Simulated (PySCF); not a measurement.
Series: H2E=E'H2. Isolated molecules, 0 K electronic values unless said otherwise. One relaxed conformer stands for each flexible species; it need not be the lowest. Strings in code marks are SMILES.

The four lowest singlet excitations (Tamm–Dancoff). These are PBE-D3(BJ)/def2-TZVP // CAM-B3LYP-D3(BJ)/def2-TZVP run with PySCF 2.14.0 values and carry that method's errors. Excitations are Tamm–Dancoff values on a coarser integration grid. The basis has no diffuse functions, so Rydberg states are missing or too high.

| state | energy (eV) | wavelength (nm) | oscillator strength |
|---|---|---|---|
| S1 | 5.68 | 218 | 0.017 |
| S2 | 5.68 | 218 | 0.323 |
| S3 | 6.50 | 191 | 0.026 |
| S4 | 6.57 | 189 | 0.000 |

**Question.** Which member gives these states?
A) `[CH2]=[GeH2]`
B) `[NH2][GaH2]`
C) `[CH2]=[SnH2]`
D) `[SiH2]=[SiH2]`

**Answer.** A, `[CH2]=[GeH2]`
